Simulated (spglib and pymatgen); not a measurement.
# Ce3Sb3Au2 in P6₃/mmc

Space group P6₃/mmc (No. 194); a = b = 4.656 Å, c = 23.783 Å, α = β = 90.00°, γ = 120.00°

| atom | site | symmetry | x | y | z |
|---|---|---|---|---|---|
| Ce | 4f | 3m. | 0.3333 | 0.6667 | 0.0748 |
| Ce | 2c | -6m2 | 0.3333 | 0.6667 | 0.2500 |
| Sb | 4f | 3m. | 0.6667 | 0.3333 | 0.1531 |
| Sb | 2a | -3m. | 0.0000 | 0.0000 | 0.0000 |
| Au | 4e | 3m. | 0.0000 | 0.0000 | 0.1871 |

In the conventional cell, repeated periodically, the Au atom at (0.0000, 0.0000, 0.1871) of the first cell is removed; no atom relaxes.

Task: Give the symmetry of the changed crystal and its independent sites.

Result: Trigonal, point group 3m (order 6, from 24), Pearson symbol hP15. Sites in one of the equivalent settings:

Space group P3m1 (No. 156); a = 4.656 Å, b = 4.656 Å, c = 23.783 Å, α = 90.00°, β = 90.00°, γ = 120.00°

```
atom  site  symmetry       x       y       z
----  ----  --------  ------  ------  ------
Ce      1b       3m.  0.3333  0.6667  0.4252
Ce      1c       3m.  0.6667  0.3333  0.5748
Ce      1c       3m.  0.6667  0.3333  0.9252
Ce      1b       3m.  0.3333  0.6667  0.0748
Ce      1c       3m.  0.6667  0.3333  0.7500
Ce      1b       3m.  0.3333  0.6667  0.2500
Sb      1c       3m.  0.6667  0.3333  0.1531
Sb      1b       3m.  0.3333  0.6667  0.8469
Sb      1b       3m.  0.3333  0.6667  0.6531
Sb      1c       3m.  0.6667  0.3333  0.3469
Sb      1a       3m.  0.0000  0.0000  0.0000
Sb      1a       3m.  0.0000  0.0000  0.5000
Au      1a       3m.  0.0000  0.0000  0.3129
Au      1a       3m.  0.0000  0.0000  0.6871
Au      1a       3m.  0.0000  0.0000  0.8129
```

The structure is the DFT-relaxed one (GGA, GGA+U or r2SCAN) of Materials Project entry mp-569941. By spglib and pymatgen, symprec 0.01 Å.
